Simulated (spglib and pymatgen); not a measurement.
**MnBe$_{2}$: a form to analyse**

Given:

```xyz
12
Lattice="4.1810 0.0000 0.0000 -2.0905 3.6209 0.0000 0.0000 0.0000 6.7967" Properties=species:S:1:pos:R:3 pbc="T T T"
Be     0.0000     0.0000     0.0000
Be     0.0000     0.0000     3.3983
Be     2.0905     2.3880     1.6992
Be     0.0000     1.2329     5.0975
Be    -1.0228     3.0044     5.0975
Be     3.1133     0.6165     1.6992
Be     1.0677     0.6165     1.6992
Be     1.0228     3.0044     5.0975
Mn     0.0000     2.4139     0.4255
Mn     2.0905     1.2070     6.3711
Mn     2.0905     1.2070     3.8239
Mn     0.0000     2.4139     2.9728
```

Find the space group, the conventional cell and the occupied Wyckoff positions.

Hexagonal, point group 6/mmm, Pearson symbol hP12; the primitive cell holds 12 atoms. Sites, in one of the equivalent choices of origin:

Space group P6₃/mmc (No. 194); a = 4.181 Å, b = 4.181 Å, c = 6.797 Å, α = 90.00°, β = 90.00°, γ = 120.00°

```tsv
atom	site	symmetry	x	y	z
Be	2a	-3m.	0.0000	0.0000	0.0000
Be	6h	mm2	0.3405	0.1703	0.2500
Mn	4f	3m.	0.3333	0.6667	0.0626
```

The structure is the DFT-relaxed one (GGA, GGA+U or r2SCAN) of Materials Project entry mp-11270. Worked out with spglib and pymatgen to 0.01 Å.
